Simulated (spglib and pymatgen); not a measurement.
```
CELL_PARAMETERS angstrom
      4.97940     0.00000     0.00000
     -2.48970     4.31229     0.00000
      0.00000     0.00000     8.16307
ATOMIC_POSITIONS crystal
  Zr 0.33333 0.66667 0.43667
  Zr 0.66667 0.33333 0.56333
  Zr 0.66667 0.33333 0.93667
  Zr 0.33333 0.66667 0.06333
  Fe 0.83060 0.66120 0.25000
  Fe 0.16940 0.33880 0.75000
  Fe 0.16940 0.83060 0.75000
  Fe 0.83060 0.16940 0.25000
  Fe 0.33880 0.16940 0.25000
  Fe 0.66120 0.83060 0.75000
  Si 0.00000 0.00000 0.00000
  Si 0.00000 0.00000 0.50000
```

Question: Give it as an XYZ file.

Answer: 
```xyz
12
Lattice="4.9794 0.0000 0.0000 -2.4897 4.3123 0.0000 0.0000 0.0000 8.1631" Properties=species:S:1:pos:R:3 pbc="T T T"
Zr     0.0000     2.8749     3.5646
Zr     2.4897     1.4374     4.5985
Zr     2.4897     1.4374     7.6461
Zr     0.0000     2.8749     0.5170
Fe     2.4897     2.8513     2.0408
Fe     0.0000     1.4610     6.1223
Fe    -1.2244     3.5818     6.1223
Fe     3.7141     0.7305     2.0408
Fe     1.2653     0.7305     2.0408
Fe     1.2244     3.5818     6.1223
Si     0.0000     0.0000     0.0000
Si     0.0000     0.0000     4.0815
```

Structure: Materials Project mp-16336, relaxed with DFT. (spglib and pymatgen; tolerance 0.01 Å.)
